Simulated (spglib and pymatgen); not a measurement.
Space group I4₁/amd, origin choice 1 (No. 141); a = b = 5.9041 Å, c = 14.7490 Å, α = β = γ = 90.00°

```
atom  site  symmetry       x       y       z
----  ----  --------  ------  ------  ------
Cs      4a      -4m2  0.0000  0.0000  0.0000
Re      4b      -4m2  0.0000  0.0000  0.5000
O      16h       .m.  0.2578  0.0000  0.1824
```

Question: List all atoms of the conventional cell.

Answer: 24 atoms, in fractional coordinates:

```csv
atom,x,y,z
Cs,0.0000,0.0000,0.0000
Cs,0.0000,0.5000,0.2500
Cs,0.5000,0.0000,0.7500
Cs,0.5000,0.5000,0.5000
Re,0.0000,0.0000,0.5000
Re,0.0000,0.5000,0.7500
Re,0.5000,0.0000,0.2500
Re,0.5000,0.5000,0.0000
O,0.0000,0.2422,0.4324
O,0.0000,0.2578,0.8176
O,0.0000,0.7422,0.8176
O,0.0000,0.7578,0.4324
O,0.2422,0.0000,0.5676
O,0.2422,0.5000,0.6824
O,0.2578,0.0000,0.1824
O,0.2578,0.5000,0.0676
O,0.5000,0.2422,0.3176
O,0.5000,0.2578,0.9324
O,0.5000,0.7422,0.9324
O,0.5000,0.7578,0.3176
O,0.7422,0.0000,0.1824
O,0.7422,0.5000,0.0676
O,0.7578,0.0000,0.5676
O,0.7578,0.5000,0.6824
```

Structure: Materials Project mp-505130, relaxed with DFT. Worked out with spglib and pymatgen to 0.01 Å.
